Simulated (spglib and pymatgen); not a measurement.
Space group Pm-3m (No. 221); a = b = c = 4.1678 Å, α = β = γ = 90.00°

```csv
atom,site,symmetry,x,y,z
Na,1a,m-3m,0.0000,0.0000,0.0000
V,1b,m-3m,0.5000,0.5000,0.5000
F,3c,4/mm.m,0.0000,0.5000,0.5000
```

Decompose the zone-centre vibrations into irreducible representations and say which are IR or Raman active.

Point group m-3m, 5 atoms in the primitive cell, 15 modes. Γ = 4T1u + T2u. Acoustic: T1u. IR active: 3T1u. Raman active: none. Silent: T2u. (Labels as in phonopy's character tables, standard setting.)

The structure is the DFT-relaxed one (GGA, GGA+U or r2SCAN) of Materials Project entry mp-20572. Analysis: spglib and pymatgen, 0.01 Å.
